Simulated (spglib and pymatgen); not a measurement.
# Al2CdSe4: a form to analyse

```
CELL_PARAMETERS angstrom
      0.00000     5.42218     5.42218
      5.42218     0.00000     5.42218
      5.42218     5.42218     0.00000
ATOMIC_POSITIONS crystal
  Al 0.12500 0.12500 0.12500
  Al 0.62500 0.12500 0.12500
  Al 0.12500 0.12500 0.62500
  Al 0.12500 0.62500 0.12500
  Cd 0.75000 0.75000 0.75000
  Cd 0.50000 0.50000 0.50000
  Se 0.36128 0.36128 0.91616
  Se 0.88872 0.33384 0.88872
  Se 0.36128 0.36128 0.36128
  Se 0.33384 0.88872 0.88872
  Se 0.36128 0.91616 0.36128
  Se 0.88872 0.88872 0.33384
  Se 0.91616 0.36128 0.36128
  Se 0.88872 0.88872 0.88872
```

Reduce this cell to its standard setting and name the space group.

Cubic, point group m-3m, Pearson symbol cF56, spinel structure; the primitive cell holds 14 atoms. Sites, in one of the equivalent choices of origin:

Space group Fd-3m, origin choice 1 (No. 227); a = b = c = 10.844 Å, α = β = γ = 90.00°

| atom | site | symmetry | x | y | z |
|---|---|---|---|---|---|
| Al | 16d | .-3m | 0.6250 | 0.6250 | 0.6250 |
| Cd | 8a | -43m | 0.0000 | 0.0000 | 0.0000 |
| Se | 32e | .3m | 0.3887 | 0.3887 | 0.3887 |

Structure: Materials Project mp-3807, relaxed with DFT. By spglib and pymatgen, symprec 0.01 Å.
